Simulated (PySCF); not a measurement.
Gas-phase reaction: 3 Al(CH3)3 + C6H6 = 3 AlCH3 + 4 C3H6 (propylene)

Energies from PySCF, thermal terms from the rigid-rotor harmonic-oscillator model, ideal gas at 1 bar. † marks an energy on the PBE0/def2-TZVP geometry and frequencies; other levels use their own. All species are closed-shell singlets. AlCH3: computed as isolated molecules; such fragments, hydroxides, amides, oligomers or adducts are transient or little studied in the gas.

PBE/def2-SVP gives ΔH°(298 K) = 722 kJ.

### Question
What do LDA/def2-TZVP†, ωB97X-V/def2-TZVP†, r2SCAN/def2-TZVP† give?

### Answer
LDA/def2-TZVP†: 814 kJ; ωB97X-V/def2-TZVP†: 761 kJ; r2SCAN/def2-TZVP†: 804 kJ. For scale, ΔH°(298 K) is 722 kJ at this level, 726 kJ at ωB97M-V/def2-TZVP†, and runs from 604 to 814 kJ over the 17 levels computed († marks an energy on the PBE0/def2-TZVP geometry).
